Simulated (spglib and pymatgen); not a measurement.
Space group Fd-3m, origin choice 1 (No. 227); a = b = c = 6.898 Å, α = β = γ = 90.00°

| atom | site | symmetry | x | y | z |
|---|---|---|---|---|---|
| Ta | 8b | -43m | 0.5000 | 0.5000 | 0.5000 |
| Cr | 16c | .-3m | 0.1250 | 0.1250 | 0.1250 |

Q: Expand the sites to the full conventional cell.

A: 24 atoms, in fractional coordinates:

```csv
atom,x,y,z
Ta,0.0000,0.0000,0.5000
Ta,0.0000,0.5000,0.0000
Ta,0.2500,0.2500,0.7500
Ta,0.2500,0.7500,0.2500
Ta,0.5000,0.0000,0.0000
Ta,0.5000,0.5000,0.5000
Ta,0.7500,0.2500,0.2500
Ta,0.7500,0.7500,0.7500
Cr,0.1250,0.1250,0.1250
Cr,0.1250,0.3750,0.3750
Cr,0.1250,0.6250,0.6250
Cr,0.1250,0.8750,0.8750
Cr,0.3750,0.1250,0.3750
Cr,0.3750,0.3750,0.1250
Cr,0.3750,0.6250,0.8750
Cr,0.3750,0.8750,0.6250
Cr,0.6250,0.1250,0.6250
Cr,0.6250,0.3750,0.8750
Cr,0.6250,0.6250,0.1250
Cr,0.6250,0.8750,0.3750
Cr,0.8750,0.1250,0.8750
Cr,0.8750,0.3750,0.6250
Cr,0.8750,0.6250,0.3750
Cr,0.8750,0.8750,0.1250
```

The structure is the DFT-relaxed one (GGA, GGA+U or r2SCAN) of Materials Project entry mp-2385. Analysis: spglib and pymatgen, 0.01 Å.
